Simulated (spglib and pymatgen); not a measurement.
An unreduced description of a crystal follows.

```
CELL_PARAMETERS angstrom
     13.71243     1.66170     5.88998
     -7.68544    -2.35169     2.86658
     15.43630    -0.91684    -4.29990
ATOMIC_POSITIONS crystal
  Mn 0.08022 0.63862 0.89053
  Mn 0.98762 0.87942 0.23833
  Mn 0.58022 0.87942 0.01093
  Mn 0.48762 0.63862 0.11793
  P  0.04002 0.35762 0.22463
  P  0.19852 0.91382 0.04923
  P  0.29102 0.61162 0.32763
  P  0.46162 0.16082 0.12063
  P  0.45922 0.90182 0.73443
  P  0.60862 0.61622 0.39443
  P  0.95922 0.61622 0.59163
  P  0.20062 0.55282 0.10653
  P  0.69852 0.60422 0.89443
  P  0.36932 0.91382 0.23443
  P  0.86722 0.96522 0.02233
  P  0.77682 0.90642 0.80123
  P  0.70062 0.96522 0.31273
  P  0.10862 0.90182 0.53723
  P  0.10622 0.16082 0.41003
  P  0.60622 0.35722 0.00823
  P  0.36722 0.55282 0.81613
  P  0.86932 0.60422 0.07963
  P  0.02782 0.16042 0.90423
  P  0.96162 0.35722 0.71883
  P  0.54002 0.16042 0.62603
  P  0.79102 0.90642 0.47503
  P  0.52782 0.35762 0.50283
  P  0.27682 0.61162 0.65383
  Ti 0.78392 0.65182 0.51083
  Ti 0.28392 0.86622 0.61803
```

Q: What is the symmetry of this crystal? Give space group, standard cell and sites.

A: Monoclinic, point group 2/m, Pearson symbol mS60; the primitive cell holds 30 atoms. Sites, in one of the equivalent choices of origin:

Space group C2/c (No. 15); a = 16.0502 Å, b = 5.8005 Å, c = 10.6515 Å, α = 90.00°, β = 115.20°, γ = 90.00°

```json
[
 {"atom": "Ti", "site": "4e", "symmetry": "2", "x": "0.0000", "y": "0.6964", "z": "0.2500"},
 {"atom": "Mn", "site": "8f", "symmetry": "1", "x": "0.1826", "y": "0.1898", "z": "0.5463"},
 {"atom": "P", "site": "8f", "symmetry": "1", "x": "0.2261", "y": "0.1786", "z": "0.0747"},
 {"atom": "P", "site": "8f", "symmetry": "1", "x": "0.0619", "y": "0.3531", "z": "0.1667"},
 {"atom": "P", "site": "8f", "symmetry": "1", "x": "0.3440", "y": "0.3237", "z": "0.2571"},
 {"atom": "P", "site": "8f", "symmetry": "1", "x": "0.0330", "y": "0.0491", "z": "0.4277"},
 {"atom": "P", "site": "8f", "symmetry": "1", "x": "0.1170", "y": "0.4507", "z": "0.0061"},
 {"atom": "P", "site": "8f", "symmetry": "1", "x": "0.1780", "y": "0.1726", "z": "0.3354"}
]
```

The structure is the DFT-relaxed one (GGA, GGA+U or r2SCAN) of Materials Project entry mp-16977. By spglib and pymatgen, symprec 0.01 Å.
